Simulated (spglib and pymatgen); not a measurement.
## Yb(Al₂Cu)₄ in I4/mmm

Space group I4/mmm (No. 139); a = 8.846 Å, b = 8.846 Å, c = 5.121 Å, α = 90.00°, β = 90.00°, γ = 90.00°

```json
[
 {"atom": "Yb", "site": "2a", "symmetry": "4/mmm", "x": "0.0000", "y": "0.0000", "z": "0.0000"},
 {"atom": "Al", "site": "8i", "symmetry": "m2m.", "x": "0.0000", "y": "0.3472", "z": "0.0000"},
 {"atom": "Al", "site": "8j", "symmetry": "m2m.", "x": "0.0000", "y": "0.2193", "z": "0.5000"},
 {"atom": "Cu", "site": "8f", "symmetry": "..2/m", "x": "0.2500", "y": "0.2500", "z": "0.2500"}
]
```

Problem. List all atoms of the conventional cell.

Solution. 26 atoms, in fractional coordinates:

```csv
atom,x,y,z
Yb,0.0000,0.0000,0.0000
Yb,0.5000,0.5000,0.5000
Al,0.0000,0.3472,0.0000
Al,0.0000,0.6528,0.0000
Al,0.1528,0.5000,0.5000
Al,0.3472,0.0000,0.0000
Al,0.5000,0.1528,0.5000
Al,0.5000,0.8472,0.5000
Al,0.6528,0.0000,0.0000
Al,0.8472,0.5000,0.5000
Al,0.0000,0.2193,0.5000
Al,0.0000,0.7807,0.5000
Al,0.2193,0.0000,0.5000
Al,0.2807,0.5000,0.0000
Al,0.5000,0.2807,0.0000
Al,0.5000,0.7193,0.0000
Al,0.7193,0.5000,0.0000
Al,0.7807,0.0000,0.5000
Cu,0.2500,0.2500,0.2500
Cu,0.2500,0.2500,0.7500
Cu,0.2500,0.7500,0.2500
Cu,0.2500,0.7500,0.7500
Cu,0.7500,0.2500,0.2500
Cu,0.7500,0.2500,0.7500
Cu,0.7500,0.7500,0.2500
Cu,0.7500,0.7500,0.7500
```

The structure is the DFT-relaxed one (GGA, GGA+U or r2SCAN) of Materials Project entry mp-1104848. Worked out with spglib and pymatgen to 0.01 Å.
